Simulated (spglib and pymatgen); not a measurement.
Ce3TiSb5 in P6₃/mcm

```cif
data_Ce6Sb10Ti2
_chemical_formula_sum 'Ce6 Ti2 Sb10'
_space_group_name_H-M_alt 'P63/mcm'
_space_group_IT_number 193
_space_group_name_Hall '-P 6c 2'
_cell_length_a 9.46137
_cell_length_b 9.46137
_cell_length_c 6.27879
_cell_angle_alpha 90.000
_cell_angle_beta 90.000
_cell_angle_gamma 120.000
loop_
_atom_site_label
_atom_site_type_symbol
_atom_site_symmetry_multiplicity
_atom_site_Wyckoff_symbol
_atom_site_fract_x
_atom_site_fract_y
_atom_site_fract_z
_atom_site_occupancy
Ce1 Ce 6 g 0.38323 0.38323 0.25000 1
Ti1 Ti 2 b 0.00000 0.00000 0.00000 1
Sb1 Sb 6 g 0.25094 0.25094 0.75000 1
Sb2 Sb 4 d 0.33333 0.66667 0.00000 1
```

**Question.** How many optical modes are there at Γ, of which symmetry, and which show in IR and Raman spectra?

**Answer.** Point group 6/mmm, 18 atoms in the primitive cell, 54 modes. Γ = 2A1g + 3A2g + B1g + 2B2g + 3E1g + 5E2g + 4A2u + 4B1u + 2B2u + 6E1u + 4E2u. Acoustic: A2u + E1u. IR active: 3A2u + 5E1u. Raman active: 2A1g + 3E1g + 5E2g. Silent: 3A2g + B1g + 2B2g + 4B1u + 2B2u + 4E2u. (Labels as in phonopy's character tables, standard setting.)

Structure: Materials Project mp-1213815, relaxed with DFT. By spglib and pymatgen, symprec 0.01 Å.
